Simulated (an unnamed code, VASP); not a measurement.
# TiTeO in two plane-wave programs

One calculation is typed for both programs; each brings its own data sets and cutoff. How far apart do they land? The cell is invented: As first built, before any earlier steps moved the atoms: it takes the TiTeSe structure with some of its atoms replaced by other elements, volume scaled by an estimate. It may not be a known or stable phase. The cell is taken from a series of runs on this material, whose earlier steps may have relaxed or scaled it; both programs get it as it stands.

Program: the unnamed code. Level of theory: plane waves, with VASP 6.6.1 beside it; single point at r2SCAN. Results are calculated unless marked as measured.

### Step 1. The starting structure

Symmetry: P3m1, No. 156, trigonal system. Conventional cell: a = 3.338 Å, b = 3.338 Å, c = 6.568 Å, α = 90.00°, β = 90.00°, γ = 120.00°. Nearest to Te lie 3 Ti at 2.80 Å. Nearest to Ti lie 3 O at 2.03 Å and 3 Te at 2.80 Å. Nearest to O lie 3 Ti at 2.03 Å. As first built, before any earlier steps moved the atoms: sites of the TiTeSe structure (space group 156) filled with other elements, volume scaled by an estimate. Farther neighbours and most contacts between anions are not listed.

### Step 2. The unnamed code: single point, r2SCAN

The unnamed code runs on its default PAW (the set named soft_2) files.

With cell and atoms fixed, the geometry can't cause a difference; cores, projectors, grids and the points listed under the comparison can.

input.yaml

```yaml
crystal:
  lattice:
    - [3.3382289966, -2.1e-09, 0.0]
    - [-1.6691150042, 2.8909914907, 0.0]
    - [0.0, 0.0, 6.5678424702]
  atoms:
    - { symbol: Te, position: [0.66666667, 0.33333333, 0.2375184132] }
    - { symbol: Ti, position: [0.0, 0.0, 0.9288285861] }
    - { symbol: O, position: [0.33333333, 0.66666667, 0.8336540106] }
hamiltonian:
  xc: r2scan
  pseudopotentials: { kind: paw }
kpoints:
  mp_grid: { grid: [7, 7, 3] }
  band_path:
    path:
      - [0.0, 0.0, 0.0]
      - [0.13333, 0.0, 0.0]
      - [0.3, 0.0, 0.0]
      - [0.46667, 0.0, 0.0]
      - [0.46667, 0.06667, 0.0]
      - [0.41111, 0.17778, 0.0]
      - [0.35556, 0.28889, 0.0]
      - [0.28889, 0.28889, 0.0]
      - [0.17778, 0.17778, 0.0]
      - [0.06667, 0.06667, 0.0]
      - [0.0, 0.0, 0.03333]
      - [0.0, 0.0, 0.2]
      - [0.0, 0.0, 0.36667]
      - [0.0, 0.0, 0.5]
      - [0.16667, 0.0, 0.5]
      - [0.3, 0.0, 0.5]
      - [0.46667, 0.0, 0.5]
      - [0.46667, 0.06667, 0.5]
      - [0.41111, 0.17778, 0.5]
      - [0.35556, 0.28889, 0.5]
      - [0.28889, 0.28889, 0.5]
      - [0.17778, 0.17778, 0.5]
      - [0.06667, 0.06667, 0.5]
      - [0.5, 0.0, 0.46667]
      - [0.5, 0.0, 0.3]
      - [0.5, 0.0, 0.13333]
      - [0.33333, 0.33333, 0.0]
      - [0.33333, 0.33333, 0.16667]
      - [0.33333, 0.33333, 0.33333]
      - [0.33333, 0.33333, 0.5]
    npoints: 1
scf:
  occupations: { method: gaussian, width: 0.05 }
  n_extra_bands: 7
output:
  forces: true
  stress: true
  eigenvalues: true
```

The run is started by

```sh
$ dft run input.yaml --threads 2 --pin off --max-ram 4608MiB --backend cpu --events-out ev --progress --plain --runs-dir out
```

Numbers of over 12 decimals in the logs are rounded to 6 here.

The program printed:

```text
Warning: the atoms were moved onto the symmetric positions of the space group found under crystal.symmetry.tolerance 1.0e-5 (fractional; no operation is sought that the atoms, as they stand in a round, miss by more than twice it, and no atom is moved by as much as it), and the run uses the moved positions. Before a round's move an operation carried an atom to 3.34e-8 Å from where it should land, the largest such dist [...]
scf.n_extra_bands = 7 over 17 filled bands (N_el = 34.0): the run solves 24 bands
Engine: dft, aarch64-unknown-linux-gnu
Pseudopotentials: kind: paw
Pseudopotential: Te, paw, valence charge 16, recommended cutoff 500 eV (meta_gga), Te.paw
Pseudopotential: Ti, paw, valence charge 12, recommended cutoff 500 eV (meta_gga), Ti.paw
Pseudopotential: O, paw, valence charge 6, recommended cutoff 500 eV (meta_gga), O.paw
Functional definition: r2SCAN
  parameter k0 = 0.174
  parameter k1 = 0.065
  parameter a1 = 4.9479
  exchange = r2scan_x(k0 = k0, k1 = k1, a1 = a1)
  correlation = r2scan_c
Crystal: 3 atoms, lattice volume = 63.385 Å³
Basis set: ecut = 500 eV, 1571 PW (Γ), exchange–correlation on 100×100×192 points (64 copies of the dense FFT grid, shifted against one another)
Bands: 24, of which v1, the nominal top of the filled ones, is band 17 counted from 1 (16 counted from 0)
Symmetry: 6 space group operations
Space group: P3m1 (ITA 156), of the structure as read, at distance tolerance 4.0e-5 Å
k-points: 20 of 147 (time reversal used)
Non-local potential: Te, projectors of the file, l = 0: 2, l = 1: 2, l = 2: 2, l = 3: 2
Non-local potential: Ti, projectors of the file, l = 0: 3, l = 1: 2, l = 2: 3, l = 3: 1
Non-local potential: O, projectors of the file, l = 0: 2, l = 1: 2, l = 2: 1
PAW form: soft (Blöchl's): semilocal exchange-correlation on the pseudo side does not see the compensation charge
PAW frozen core: Te, regenerated for the run's functional (the file was generated under x = pbe(κ = 0.804, μ = 0.219515), c = pbe(β = 0.066725))
PAW frozen core: Ti, regenerated for the run's functional (the file was generated under x = pbe(κ = 0.804, μ = 0.219515), c = pbe(β = 0.066725))
PAW frozen core: O, regenerated for the run's functional (the file was generated under x = pbe(κ = 0.804, μ = 0.219515), c = pbe(β = 0.066725))
PAW one-centre angular grid: Te, 590 points (default); XC on 160 Gauss nodes
PAW one-centre angular grid: Ti, 590 points (default); XC on 160 Gauss nodes
PAW one-centre angular grid: O, 302 points (default); XC on 160 Gauss nodes
Initial density: superposition of atomic densities (neutral atoms: chi_scale 0, normalization atom), corrected by the library's trained network
Initial wavefunctions: pseudopotential atomic-orbital guess
Functional: x = r2scan, c = r2scan; τ floored in thin density (d = 2e-4 eV/Å³)
SCF iter   1: F=—  HF=-10070.626643 eV  |F-HF|=—  |Δ(HF+E_count)|=         —  Δρ=2.26e-2  dr2=7.20e-1  dr2_τ=8.20e-2  ethr=1.77e-3  ⟨swp⟩=6.0  Hψ=2379  notcnv=0
preconditioner: auto → LDOS  [insulator: Δε(μ)=0.357 eV  Ē_g=8.658 eV  σ=0.050 eV  W_gap=0.57  n_scr=22 (ndim 8)  ℏωp=17.5 eV  f_vac=0.180  D(μ)=2.84/eV (n_scr^D=22)  ε∞_Penn≈5.1  β→1.0]
SCF iter   2: F=—  HF=-10070.685826 eV  |F-HF|=—  |Δ(HF+E_count)|=   5.92e-2  Δρ=1.73e-2  dr2=3.85e-1  dr2_τ=2.23e-2  ethr=1.77e-3  ⟨swp⟩=2.0  Hψ=749  notcnv=0  defer=30
SCF iter   3: F=—  HF=-10070.642369 eV  |F-HF|=—  |Δ(HF+E_count)|=   4.35e-2  Δρ=2.93e-3  dr2=3.05e-3  dr2_τ=2.42e-4  ethr=1.13e-3  ⟨swp⟩=2.0  Hψ=556  notcnv=0  defer=30
SCF iter   4: F=—  HF=-10070.643302 eV  |F-HF|=—  |Δ(HF+E_count)|=   9.33e-4  Δρ=9.14e-4  dr2=9.90e-4  dr2_τ=3.64e-5  ethr=8.96e-6  ⟨swp⟩=2.0  Hψ=932  notcnv=0  defer=30
SCF iter   5: F=—  HF=-10070.643118 eV  |F-HF|=—  |Δ(HF+E_count)|=   1.84e-4  Δρ=3.23e-4  dr2=6.64e-5  dr2_τ=2.94e-6  ethr=2.91e-6  ⟨swp⟩=2.0  Hψ=767  notcnv=0  defer=30
SCF iter   6: F=—  HF=-10070.643119 eV  |F-HF|=—  |Δ(HF+E_count)|=   1.23e-6  Δρ=8.71e-5  dr2=4.70e-6  dr2_τ=2.91e-7  ethr=1.95e-7  ⟨swp⟩=2.0  Hψ=776  notcnv=0  defer=30
SCF iter   7: F=—  HF=-10070.643122 eV  |F-HF|=—  |Δ(HF+E_count)|=   2.63e-6  Δρ=3.21e-5  dr2=1.06e-6  dr2_τ=1.37e-8  ethr=1.38e-8  ⟨swp⟩=2.2  Hψ=614  notcnv=0  defer=30
SCF iter   8: F=-10070.643122 eV  HF=-10070.643122 eV  |F-HF|=9.95e-9  |Δ(HF+E_count)|=   7.06e-8  Δρ=7.20e-6  dr2=3.11e-8  dr2_τ=1.50e-9  ethr=2.94e-10  ⟨swp⟩=8.8  Hψ=2332  notcnv=0
SCF 1 converged in 8 iterations: F = -10070.643122 eV  dr2 = 3.11e-8
  greatest PAW one-centre occupation: 1.001 electrons in one spin orbital (limit 2), on the Ti atom at site 1 (counted from 0), in its partial waves of l = 1
NSCF: frozen V_eff on 30 k-points
SCF converged after 8 iterations
Free energy (F): -10070.643122 eV
Harris-Foulkes:  -10070.643122 eV  (|F-HF|=9.95e-9)
Internal energy: -10070.639828 eV  (E = F + TS)
E sigma→0 (E₀):  -10070.641475 eV
Entropy (-TS):   -0.003294 eV (-1.098 meV/atom)
Fermi energy:    9.508412 eV
--- Per-component energies (eV) ---
  E_band       = -516.866938
  E_kinetic    = 628.609505
  E_local      = -3426.459688  (includes V_loc(G=0)·N_el)
  E_nonlocal   = -256.484255
  E_hartree    = 1736.482435
  E_xc         = -282.395230
  E_vxc        = -351.687800  (∫ρ·V_xc dr)
  E_paw        = -5902.187286  (= ΣΔE_a)
  E_vpaw       = -606.864047  (= ΣTr[D̂ρ^β])
  E_aug_tail   = 0.001077  (compensation charges beyond the density's cutoff)
  E_vtau       = 23.048227  (kinetic-family band-sum trace: ∫τ·v_τ [+ j·A + Jᵃ·Aᵃ] dr)
  E_ewald      = -2568.205844
  E_core_change = -0.000543  (= ΣΔE_core)
  E_smearing   = -0.003294  (= −TS)
  E_closure    = 0.000000  (closes the sum)
  Σ components = -10070.643122   (vs F -10070.643122, Δ=0.00e0)
--- Forces (eV/Å), atoms counted from 1 ---
  atom   1  Te    -0.00000000    -0.00000000    -0.20267299
  atom   2  Ti     0.00000000     0.00000000     0.06352990
  atom   3  O      0.00000000    -0.00000000     0.13905041
  max |Σ_I F_I| component: 9.27e-5 eV/Å
--- Stress (GPa, compression-positive) ---
       -1.209588      -0.000000      -0.000000
       -0.000000      -1.209588       0.000000
       -0.000000       0.000000      -1.923379
  P = ⅓ Tr σ = -1.4475 GPa (-14.475 kbar)
--- Band table (eV; the first three rows and the last of 20) ---
  k-point 0: bands = [... 13 lower, 3.0785, 5.9206, 9.5632, 9.5632, 10.5076, 11.0335, 11.0335, 11.7146, ... 3 higher]
  k-point 1: bands = [... 13 lower, 3.3759, 5.3382, 9.5591, 9.5591, 10.5786, 11.0266, 11.0266, 12.8696, ... 3 higher]
  k-point 2: bands = [... 13 lower, 3.3633, 6.1436, 8.6330, 9.2104, 9.9984, 11.0832, 11.1190, 11.9841, ... 3 higher]
  k-point 19: bands = [... 13 lower, 3.6836, 4.6365, 5.9547, 6.4521, 9.5346, 10.1612, 10.5293, 11.3644, ... 3 higher]
```

Run time: 12 s. Hardware: 2 threads of Arm Neoverse N1, shared host; peak memory 0.47 GiB.

### Step 3. VASP: single point, r2SCAN

The same cell, functional, mesh and smearing now go to VASP, with its own data sets and cutoff.

Lines of VASP's logs that name or quote its potential files are left out.

INCAR

```
SYSTEM = TiTeO
PREC = Accurate
ENCUT = 670
EDIFF = 1E-06
NELM = 100
ISMEAR = 0
SIGMA = 0.05
LREAL = .FALSE.
ALGO = Normal
METAGGA = R2SCAN
LASPH = .TRUE.
NBANDS = 18
LORBIT = 11
LWAVE = .FALSE.
LCHARG = .FALSE.
KPAR = 2
ISIF = 2
```

POSCAR

```
TiTeO
1.0
    3.3382289966     -0.0000000021      0.0000000000
   -1.6691150042      2.8909914907      0.0000000000
    0.0000000000      0.0000000000      6.5678424702
Te Ti O
1 1 1
Direct
    0.6666666700      0.3333333300      0.2375184132
    0.0000000000      0.0000000000      0.9288285861
    0.3333333300      0.6666666700      0.8336540106
```

KPOINTS

```
Automatic mesh
0
Gamma
7 7 3
0 0 0
```

Potentials, in the order of the species: Te_GW, Ti_sv_GW and O_GW (PBE family, release 64).

The run is started by

```sh
$ mpirun -np 2 vasp_std
```

The program printed:

```text
[banner, memory and clock lines left out]
running    2 mpi-ranks, on    1 nodes
 distrk:  each k-point on    1 cores,    2 groups
 distr:  one band on    1 cores,    1 groups

 POSCAR found type information on POSCAR TeTiO
 POSCAR found :  3 types and       3 ions
|                                                                             |
|               ----> ADVICE to this user running VASP <----                  |
|                                                                             |
|     You enforced a specific xc type in the INCAR file but a different       |
|     [... a line on the potential file left out ...]
|     I HOPE YOU KNOW WHAT YOU ARE DOING!                                     |
|                                                                             |

 LDA part: xc-table for (None), standard interpolation
 POSCAR, INCAR and KPOINTS ok, starting setup
 FFT: planning ... GRIDC
 FFT: planning ... GRID_SOFT
 FFT: planning ... GRID
 WAVECAR not read
 entering main loop
       N       E                     dE             d eps       ncg     rms          rms(c)
DAV:   1     0.292827608660E+03    0.29283E+03   -0.13398E+04   800   0.172E+03
DAV:   2    -0.288990162811E+02   -0.32173E+03   -0.31098E+03  1238   0.711E+02
DAV:   3    -0.674210002588E+02   -0.38522E+02   -0.37869E+02  1230   0.247E+02
DAV:   4    -0.687949289533E+02   -0.13739E+01   -0.13633E+01  1216   0.463E+01
DAV:   5    -0.688392138871E+02   -0.44285E-01   -0.43955E-01  1216   0.712E+00    0.145E+01
DAV:   6    -0.527328478516E+02    0.16106E+02   -0.50499E+01  1432   0.104E+02    0.900E+00
DAV:   7    -0.523115873601E+02    0.42126E+00   -0.16885E+01  1344   0.623E+01    0.360E+00
DAV:   8    -0.520617855517E+02    0.24980E+00   -0.15298E+00  1224   0.137E+01    0.171E+00
DAV:   9    -0.521449151148E+02   -0.83130E-01   -0.51365E-01  1328   0.874E+00    0.126E+00
DAV:  10    -0.521193604529E+02    0.25555E-01   -0.90859E-02  1144   0.427E+00    0.473E-01
DAV:  11    -0.521182519738E+02    0.11085E-02   -0.39796E-02  1288   0.346E+00    0.134E-01
DAV:  12    -0.521181711911E+02    0.80783E-04   -0.14662E-03   960   0.452E-01    0.877E-02
DAV:  13    -0.521181041612E+02    0.67030E-04   -0.36368E-04  1320   0.327E-01    0.410E-02
DAV:  14    -0.521180983194E+02    0.58419E-05   -0.17498E-04  1240   0.157E-01    0.828E-03
DAV:  15    -0.521181005962E+02   -0.22768E-05   -0.11108E-05  1232   0.473E-02    0.262E-03
DAV:  16    -0.521181013858E+02   -0.78959E-06   -0.60621E-06   868   0.301E-02
   1 F= -.52118101E+02 E0= -.52116447E+02  d E =-.330946E-02
```

From OUTCAR (step 3):

```text
ion  position               nearest neighbor table
   1  0.667  0.333  0.238-   2 2.80   2 2.80   2 2.80
   2  0.000  0.000  0.929-   3 2.03   3 2.03   3 2.03   1 2.80   1 2.80   1 2.80
   3  0.333  0.667  0.834-   2 2.03   2 2.03   2 2.03

  LATTYP: Found a hexagonal cell.
 ALAT       =     3.3382289966
 C/A-ratio  =     1.9674631300

 Subroutine GETGRP returns: Found  6 space group operations
 (whereof  6 operations were pure point group operations)

The static configuration has the point symmetry C_3v.

 Found     20 irreducible k-points:

   k-points           NKPTS =     20   k-points in BZ     NKDIM =     20   number of bands    NBANDS=     18

   dimension x,y,z NGX =    28 NGY =   28 NGZ =   56
   dimension x,y,z NGXF=    56 NGYF=   56 NGZF=  112

   ENCUT  =  670.0 eV  49.24 Ry    7.02 a.u.   7.05  7.05 13.86*2*pi/ulx,y,z

   NELECT =      24.0000    total number of electrons

 k-points in reciprocal lattice and weights: Automatic mesh
   0.00000000  0.00000000  0.00000000       0.007
   0.14285714 -0.00000000  0.00000000       0.041
   0.28571429 -0.00000000  0.00000000       0.041
   0.42857143  0.00000000  0.00000000       0.041
   0.14285714  0.14285714  0.00000000       0.041
   0.28571429  0.14285714  0.00000000       0.082
   0.42857143  0.14285714  0.00000000       0.041
   0.28571429  0.28571429  0.00000000       0.041
   0.00000000  0.00000000  0.33333333       0.014
[...]
0.42857143  0.14285714  0.33333333       0.082
   0.28571429  0.28571429  0.33333333       0.082

 average (electrostatic) potential at core
       1 -93.5480       2-104.6816       3 -74.4067

 E-fermi :   6.2487

 k-point     1 :       0.0000    0.0000    0.0000
  band No.  band energies     occupation
    ...
      6      -7.7569      2.00000
      7      -0.2149      2.00000
      8      -0.2149      2.00000
      9      -0.1775      2.00000
     10       2.6626      2.00000
     11       6.3020      0.13166
     12       6.3020      0.13166
     13       7.2437      0.00000
     14       7.7725      0.00000
     15       7.7725      0.00000
    ...

 k-point     2 :       0.1429   -0.0000    0.0000
  band No.  band energies     occupation
    ...
      8      -0.0840      2.00000
      9       0.1067      2.00000
     10       2.8857      2.00000
     11       5.3709      2.00000
     12       5.9487      2.00000
     13       6.7374      0.00000
     14       7.8235      0.00000
     15       7.8586      0.00000
     16       8.7266      0.00000
     17       9.2725      0.00000
    ...

 k-point     3 :       0.2857   -0.0000    0.0000
  band No.  band energies     occupation
    ...
      8       0.2155      2.00000
      9       0.4834      2.00000
     10       2.5576      2.00000
     11       3.3425      2.00000
     12       5.3737      2.00000
     13       6.5781      0.00000
     14       7.4742      0.00000
     15       7.6265      0.00000
     16       8.4125      0.00000
     17       9.1927      0.00000
    ...

  Total       -0.6481202     -0.6481203     -0.8872889      0.0000001      0.0000000      0.0000000
  in kB      -16.3825105    -16.3825148    -22.4279696      0.0000029      0.0000000      0.0000000
  external PRESSURE =     -18.3976650 kB  Pullay stress =       0.0000000 kB

  energy-cutoff  :      670.00
  volume of cell :       63.38
      direct lattice vectors                 reciprocal lattice vectors
     3.338228997 -0.000000002  0.000000000     0.299560037  0.172951098  0.000000000
    -1.669115004  2.890991491  0.000000000     0.000000000  0.345902091  0.000000000
     0.000000000  0.000000000  6.567842470     0.000000000  0.000000000  0.152257001

 POSITION                                       TOTAL-FORCE (eV/Angst)
 -----------------------------------------------------------------------------------
      1.66911      0.96366      1.55998         0.000000      0.000000     -0.204036
      0.00000      0.00000      6.10040        -0.000000      0.000000      0.043973
     -0.00000      1.92733      5.47531        -0.000000     -0.000000      0.160063
 -----------------------------------------------------------------------------------
    total drift:                               -0.000002     -0.000020      0.000052

  FREE ENERGIE OF THE ION-ELECTRON SYSTEM (eV)
  ---------------------------------------------------
  free  energy   TOTEN  =       -52.1181013858 eV

  energy  without entropy=      -52.1147919306  energy(sigma->0) =      -52.11644666

 total charge
# of ion       s       p       d       f       tot
--------------------------------------------------
    1        1.621   2.596   0.100   0.000   4.317
    2        2.151   5.981   1.558   0.017   9.706
    3        1.541   3.422   0.000   0.000   4.963
--------------------------------------------------
tot          5.313  12.000   1.657   0.017  18.986

[... 3 further parts left out ...]
```

The run ends at a pressure of -1.84 GPa, with forces up to 0.20 eV/Å.

### Step 4. Differences

Known differences besides the PAW data sets themselves: VASP keeps PBE cores, the unnamed code makes them for the functional; the data sets hold 34 valence electrons in the unnamed code (default PAW (the set named soft_2) files) and 24 in VASP; the cutoff is 500 eV in the unnamed code and 670 eV in VASP. Total energies have different zeros and are not compared.

Both answers:

```tsv
quantity	unnamed code	VASP	difference
pressure (GPa)	-1.45	-1.84	+0.39
```

Forces (eV/Å; atoms numbered as in POSCAR):

```tsv
atom	unnamed code x, y, z	VASP x, y, z
Te1	0.000, 0.000, -0.203	0.000, 0.000, -0.204
Ti2	0.000, 0.000, 0.064	0.000, 0.000, 0.044
O3	0.000, 0.000, 0.139	0.000, 0.000, 0.160
```

The forces differ by 9.6 meV/Å r.m.s., which is 10.9 % of the r.m.s. force of 0.09 eV/Å (both taken over all components).

### Step 5. Further runs

How far does this hang on the set-up? Further runs change one program's set-up at a time, as the table lists.

```tsv
run	r.m.s. force difference (meV/Å)
as above	9.6
VASP with the data sets Te, Ti_sv and O_h and a cutoff of 1230 eV	32
```

### Step 6. What came out

```
r.m.s. force difference (single point, r2SCAN) : 9.6 meV/Å
```

The r.m.s. force difference is 9.6 meV/Å (single point, r2SCAN), within the 12 meV/Å picked in this series as the mark of a large difference. For single point, r2SCAN: no further run halves the r.m.s. force difference (one raises it to 32 meV/Å). How closely two codes agree says nothing of how well the functional describes the real material.

[Lines on the potential files, build, host, timing and source positions are cut from VASP's logs without a mark.]

[Logs are printed without paths, hosts, clocks, repeated set-up lines and the standing remarks that a program may print on its own settings, such as how far it seeks lower states.]

[Hosts, paths, dates, database ids (printed as entryN), source tags and the programs' standing remarks are cut or masked in the printed files.]
